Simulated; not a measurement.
**Input and output of a self-consistent single point for KPbI3 (Pm-3m, 5 atoms in the cell) (unnamed code)**

Level of theory: PBE (plane waves, PAW; the unnamed code).

This input was run:

Input for the unnamed code:
```yaml
# KPbI3
crystal:
  lattice:
    - [6.114265, 0.000000, 0.000000]
    - [0.000000, 6.114265, 0.000000]
    - [0.000000, 0.000000, 6.114265]
  atoms:
    - { symbol: K, position_ang: [0.000000, 0.000000, 0.000000] }
    - { symbol: Pb, position_ang: [3.057132, 3.057132, 3.057132] }
    - { symbol: I, position_ang: [0.000000, 3.057132, 3.057132] }
    - { symbol: I, position_ang: [3.057132, 3.057132, 0.000000] }
    - { symbol: I, position_ang: [3.057132, 0.000000, 3.057132] }
kpoints:
  mp_grid:
    grid: [4, 4, 4]
hamiltonian:
  xc: pbe
  pseudopotentials:
    kind: paw
scf:
  occupations:
    method: methfessel_paxton
    width: 0.05
output:
  forces: true
  eigenvalues: true
  stress: true
```

Output, abridged:

```
WARN the atoms were moved onto the symmetric positions of the space group found under crystal.symmetry.tolerance 1.0e-5 (fractional …
WARN basis.ecutwfc = 420 eV, the default
WARN dft: RAYON_NUM_THREADS=1 ignored (pool sized by the plan → 1); use --threads N
Pseudopotentials: kind: paw
Pseudopotential: K, paw, valence charge 9
Pseudopotential: Pb, paw, valence charge 14
Pseudopotential: I, paw, valence charge 17
Crystal: 5 atoms, lattice volume = 228.577 Å³
Basis set: ecut = 420 eV, 4457 PW (Γ), exchange–correlation on 90×90×90 points (8 copies of the dense FFT grid, shifted against one another)
Bands: 45, of which v1, the nominal top of the filled ones, is band 37 counted from 1 (36 counted from 0)
Symmetry: 48 space group operations
Space group: Pm-3m (ITA 221), of the structure as read, at distance tolerance 6.1e-5 Å
k-points: 10 of 64
Initial density: superposition of atomic densities (neutral atoms: chi_scale 0, normalization atom), corrected by the library's trained network
Initial wavefunctions: pseudopotential atomic-orbital guess
Eigensolver: davidson
Functional: x = pbe(κ = 0.804, μ = 0.2195149727645171), c = pbe(β = 0.06672455060314922)
SCF iter   1: F=—  HF=-35987.204779 eV  |F-HF|=—  |Δ(HF+E_count)|=         —  Δρ=7.69e-4  dr2=1.37e-3  ethr=1.77e-3  ⟨swp⟩=10.2  Hψ=2288  notcnv=0  defer=3
all-band conjugate gradients solve this SCF's bands
preconditioner: auto → Resta (q_TF=auto, 2.261 Å⁻¹)
SCF iter   2: F=—  HF=-35987.204874 eV  |F-HF|=—  |Δ(HF+E_count)|=   9.47e-5  S|Δr|=    0.00e0  Δρ=5.00e-4  dr2=4.88e-4  ethr=1.85e-6  ⟨swp⟩=2.8  Hψ=957  notcnv=0  defer=8
SCF iter   3: F=—  HF=-35987.204981 eV  |F-HF|=—  |Δ(HF+E_count)|=   1.07e-4  S|Δr|=    0.00e0  Δρ=2.33e-4  dr2=1.33e-4  ethr=6.59e-7  ⟨swp⟩=2.2  Hψ=753  notcnv=0  defer=8
SCF iter   4: F=—  HF=-35987.205095 eV  |F-HF|=—  |Δ(HF+E_count)|=   1.13e-4  S|Δr|=    0.00e0  Δρ=6.21e-5  dr2=1.11e-5  ethr=1.79e-7  ⟨swp⟩=3.0  Hψ=791  notcnv=0  defer=8
SCF iter   5: F=—  HF=-35987.205078 eV  |F-HF|=—  |Δ(HF+E_count)|=   1.66e-5  S|Δr|=    0.00e0  Δρ=1.95e-5  dr2=1.00e-6  ethr=1.50e-8  ⟨swp⟩=2.0  Hψ=580  notcnv=0  defer=8
SCF iter   6: F=-35987.205079 eV  HF=-35987.205079 eV  |F-HF|=4.20e-8  |Δ(HF+E_count)|=   3.09e-7  S|Δr|=    0.00e0  Δρ=4.92e-6  dr2=4.26e-8  ethr=1.35e-10  ⟨swp⟩=12.2  Hψ=2666  notcnv=0
SCF 1 converged in 6 iterations: F = -35987.205079 eV  dr2 = 4.26e-8
SCF converged after 6 iterations
Stability not checked (fill_not_monotonic)
Free energy (F): -35987.205079 eV
Harris-Foulkes:  -35987.205079 eV  (|F-HF|=4.20e-8)
Internal energy: -35987.205079 eV  (E = F + TS)
E sigma→0 (E₀):  -35987.205079 eV
Fermi energy:    5.332430 eV
Step filling:    the computed levels leave a gap of 1.0213 eV = 20.4 smearing widths
--- Per-component energies (eV) ---
  E_band       = -1441.555517
  E_kinetic    = 1109.428855
  E_local      = -9195.153521  (includes V_loc(G=0)·N_el)
  E_nonlocal   = 90.952845
  E_hartree    = 4424.102515
  E_xc         = -741.441028
  E_vxc        = -684.553563  (∫ρ·V_xc dr)
  E_paw        = -25634.530285  (= ΣΔE_a)
  E_vpaw       = -1610.417255  (= ΣTr[D̂ρ^β])
  E_aug_tail   = 0.000009  (compensation charges beyond the density's cutoff)
  E_ewald      = -6040.564469
  E_smearing   = 0.000000  (= −TS)
  E_closure    = 0.000000  (closes the sum)
  Σ components = -35987.205079   (vs F -35987.205079, Δ=0.00e0)
--- Forces (eV/Å), atoms counted from 1 ---
  atom   1  K      0.00000000    -0.00000000    -0.00000000
   [... zero for the other atoms too ...]
  max |Σ_I F_I| component: 3.26e-28 eV/Å
--- Stress (GPa, compression-positive) ---
        2.502680       0.000000       0.000000
        0.000000       2.502680      -0.000000
       -0.000000       0.000000       2.502680
  P = ⅓ Tr σ = 2.5027 GPa (25.027 kbar)
  The stress holds the Pulay correction. Without it, at fixed plane waves, as pw.x and ABINIT print it: P = 2.4908 GPa
--- Band table (eV; the first three rows and the last of 10) ---
  k-point 0: bands = ["-39.9663", "-39.9659", "-39.9659", "-39.9287", "-39.9287", "-39.9287", "-39.9280", "-39.9280", "-39.9280", "-39.8348", "-39.8348", "-39.8348", "-39.8344", "-39.8344", "-39.8340", "-26.4144", "-12.3005", "-12.3005", "-12.1965", [...]
  k-point 1: bands = ["-39.9663", "-39.9660", "-39.9660", "-39.9287", "-39.9286", "-39.9286", "-39.9281", "-39.9281", "-39.9280", "-39.8348", "-39.8348", "-39.8348", "-39.8344", "-39.8343", "-39.8341", "-26.4144", "-12.3005", "-12.2899", "-12.1970", [...]
  k-point 2: bands = ["-39.9662", "-39.9660", "-39.9660", "-39.9287", "-39.9283", "-39.9283", "-39.9283", "-39.9283", "-39.9280", "-39.8348", "-39.8348", "-39.8348", "-39.8344", "-39.8343", "-39.8342", "-26.4144", "-12.3005", "-12.2792", "-12.1976", [...]
  k-point 9: bands = ["-39.9660", "-39.9660", "-39.9660", "-39.9284", "-39.9284", "-39.9284", "-39.9283", "-39.9283", "-39.9283", "-39.8349", "-39.8348", "-39.8348", "-39.8342", "-39.8342", "-39.8342", "-26.4144", "-12.2677", "-12.2677", "-12.1987", [...]
```

The run converged in 6 iterations.

The starting cell was generated: these elements placed on a structure prototype, without a prior relaxation; it need not be a known phase or ordering of this composition. Spin-orbit coupling is off. The unnamed code's pressure includes its estimate of the finite-basis (Pulay) stress. Another mesh or the band path of this cell gives a smaller gap, so this value is not converged in the mesh.
